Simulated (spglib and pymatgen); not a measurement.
Space group Fm-3m (No. 225); a = b = c = 10.6644 Å, α = β = γ = 90.00°

```
atom  site  symmetry       x       y       z
----  ----  --------  ------  ------  ------
Cs      8c      -43m  0.2500  0.2500  0.2500
Li      4b      m-3m  0.5000  0.5000  0.5000
Sb      4a      m-3m  0.0000  0.0000  0.0000
Cl     24e      4m.m  0.0000  0.0000  0.2508
```

### Question
List all atoms of the conventional cell.

### Answer
40 atoms, in fractional coordinates:

| atom | x | y | z |
|---|---|---|---|
| Cs | 0.2500 | 0.2500 | 0.2500 |
| Cs | 0.2500 | 0.2500 | 0.7500 |
| Cs | 0.2500 | 0.7500 | 0.2500 |
| Cs | 0.2500 | 0.7500 | 0.7500 |
| Cs | 0.7500 | 0.2500 | 0.2500 |
| Cs | 0.7500 | 0.2500 | 0.7500 |
| Cs | 0.7500 | 0.7500 | 0.2500 |
| Cs | 0.7500 | 0.7500 | 0.7500 |
| Li | 0.0000 | 0.0000 | 0.5000 |
| Li | 0.0000 | 0.5000 | 0.0000 |
| Li | 0.5000 | 0.0000 | 0.0000 |
| Li | 0.5000 | 0.5000 | 0.5000 |
| Sb | 0.0000 | 0.0000 | 0.0000 |
| Sb | 0.0000 | 0.5000 | 0.5000 |
| Sb | 0.5000 | 0.0000 | 0.5000 |
| Sb | 0.5000 | 0.5000 | 0.0000 |
| Cl | 0.0000 | 0.0000 | 0.2508 |
| Cl | 0.0000 | 0.0000 | 0.7492 |
| Cl | 0.0000 | 0.2492 | 0.5000 |
| Cl | 0.0000 | 0.2508 | 0.0000 |
| Cl | 0.0000 | 0.5000 | 0.2492 |
| Cl | 0.0000 | 0.5000 | 0.7508 |
| Cl | 0.0000 | 0.7492 | 0.0000 |
| Cl | 0.0000 | 0.7508 | 0.5000 |
| Cl | 0.2492 | 0.0000 | 0.5000 |
| Cl | 0.2492 | 0.5000 | 0.0000 |
| Cl | 0.2508 | 0.0000 | 0.0000 |
| Cl | 0.2508 | 0.5000 | 0.5000 |
| Cl | 0.5000 | 0.0000 | 0.2492 |
| Cl | 0.5000 | 0.0000 | 0.7508 |
| Cl | 0.5000 | 0.2492 | 0.0000 |
| Cl | 0.5000 | 0.2508 | 0.5000 |
| Cl | 0.5000 | 0.5000 | 0.2508 |
| Cl | 0.5000 | 0.5000 | 0.7492 |
| Cl | 0.5000 | 0.7492 | 0.5000 |
| Cl | 0.5000 | 0.7508 | 0.0000 |
| Cl | 0.7492 | 0.0000 | 0.0000 |
| Cl | 0.7492 | 0.5000 | 0.5000 |
| Cl | 0.7508 | 0.0000 | 0.5000 |
| Cl | 0.7508 | 0.5000 | 0.0000 |

The structure is the DFT-relaxed one (GGA, GGA+U or r2SCAN) of Materials Project entry mp-1111439. Worked out with spglib and pymatgen to 0.01 Å.
